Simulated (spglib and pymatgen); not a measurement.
**ZrCuSi$_{2}$: a form to analyse**

```cif
data_Cu2Si4Zr2
_chemical_formula_sum 'Zr2 Si4 Cu2'
_space_group_name_H-M_alt 'P4/nmm :1'
_space_group_IT_number 129
_space_group_name_Hall 'P 4ab 2ab -1ab'
_cell_length_a 3.70189
_cell_length_b 3.70189
_cell_length_c 9.14466
_cell_angle_alpha 90.000
_cell_angle_beta 90.000
_cell_angle_gamma 90.000
loop_
_space_group_symop_operation_xyz
  'x, y, z'
  '-y+1/2, x+1/2, z'
  '-x, -y, z'
  'y+1/2, -x+1/2, z'
  'x+1/2, -y+1/2, -z'
  '-y, -x, -z'
  '-x+1/2, y+1/2, -z'
  'y, x, -z'
  '-x+1/2, -y+1/2, -z'
  'y, -x, -z'
  'x+1/2, y+1/2, -z'
  '-y, x, -z'
  '-x, y, z'
  'y+1/2, x+1/2, z'
  'x, -y, z'
  '-y+1/2, -x+1/2, z'
loop_
_atom_site_label
_atom_site_type_symbol
_atom_site_symmetry_multiplicity
_atom_site_Wyckoff_symbol
_atom_site_fract_x
_atom_site_fract_y
_atom_site_fract_z
_atom_site_occupancy
Zr1 Zr 2 c 0.50000 0.00000 0.26592 1
Si1 Si 2 c 0.00000 0.50000 0.17036 1
Si2 Si 2 b 0.50000 0.50000 0.50000 1
Cu1 Cu 2 a 0.00000 0.00000 0.00000 1
```

Question: Which lines does a powder of this crystal give with Cu Kα radiation (λ = 1.54184 Å)?

Answer: Simulated powder pattern, Cu Kα, λ = 1.54184 Å (kinematic, ideal powder, no thermal factors, no anomalous dispersion; the 30 strongest lines at most, above 1 %, up to 2θ = 90°):

| 2θ (°) | d (Å) | I/Imax (%) | hkl |
|---|---|---|---|
| 9.67 | 9.145 | 33 | (001) |
| 25.97 | 3.431 | 33 | (101) |
| 29.30 | 3.048 | 2.0 | (003) |
| 31.08 | 2.877 | 8.6 | (102) |
| 35.68 | 2.517 | 4.3 | (111) |
| 38.25 | 2.353 | 20 | (103) |
| 39.41 | 2.286 | 18 | (004) |
| 39.68 | 2.272 | 100 | (112) |
| 45.69 | 1.986 | 2.7 | (113) |
| 46.70 | 1.945 | 5.7 | (104) |
| 49.23 | 1.851 | 30 | (200) |
| 50.29 | 1.814 | 2.4 | (201) |
| 56.09 | 1.640 | 9.3 | (105) |
| 56.49 | 1.629 | 7.7 | (211) |
| 59.37 | 1.557 | 2.6 | (212) |
| 61.89 | 1.499 | 2.8 | (115) |
| 64.00 | 1.455 | 8.6 | (213) |
| 64.81 | 1.439 | 16 | (204) |
| 66.32 | 1.409 | 1.6 | (106) |
| 70.19 | 1.341 | 3.3 | (214) |
| 71.65 | 1.317 | 8.3 | (116) |
| 72.18 | 1.309 | 9.3 | (220) |
| 77.48 | 1.232 | 3.1 | (107) |
| 77.82 | 1.227 | 7.1 | (215) |
| 78.16 | 1.223 | 1.5 | (301) |
| 84.75 | 1.144 | 2.0 | (303) |
| 84.82 | 1.143 | 1.3 | (008) |
| 85.49 | 1.136 | 7.2 | (224) |
| 85.65 | 1.134 | 20 | (312) |
| 86.87 | 1.121 | 1.6 | (216) |

The structure is the DFT-relaxed one (GGA, GGA+U or r2SCAN) of Materials Project entry mp-19953. Analysis: spglib and pymatgen, 0.01 Å.
